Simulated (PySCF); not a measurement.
Gas-phase reaction: GeH₃Cl → GeHCl + 2 H

Method: PySCF energies plus ideal-gas RRHO corrections (1 bar). † marks an energy on the PBE0/def2-TZVP geometry and frequencies; other levels use their own. MP2 and CCSD(T) freeze the core. Open shells (unrestricted): H (multiplicity 2); the rest are closed-shell singlets. Ge: all electrons, no relativistic terms. GeHCl: computed as isolated molecules; such fragments, hydroxides, amides, oligomers or adducts are transient or little studied in the gas. MP2 isn't extrapolated to the basis-set limit. CCSD(T) isn't extrapolated to the basis-set limit.

```tsv
level	ΔH°(298 K), kJ
CCSD(T)/def2-SVP†	539
MP2/def2-SVP†	530
PBE/def2-SVP	___
PBE0/def2-TZVP	___
r2SCAN/def2-TZVP†	___
LDA/def2-TZVP†	592
```

Complete the blanks.


- PBE/def2-SVP, ΔH°(298 K), kJ: 520
- PBE0/def2-TZVP, ΔH°(298 K), kJ: 537
- r2SCAN/def2-TZVP†, ΔH°(298 K), kJ: 552
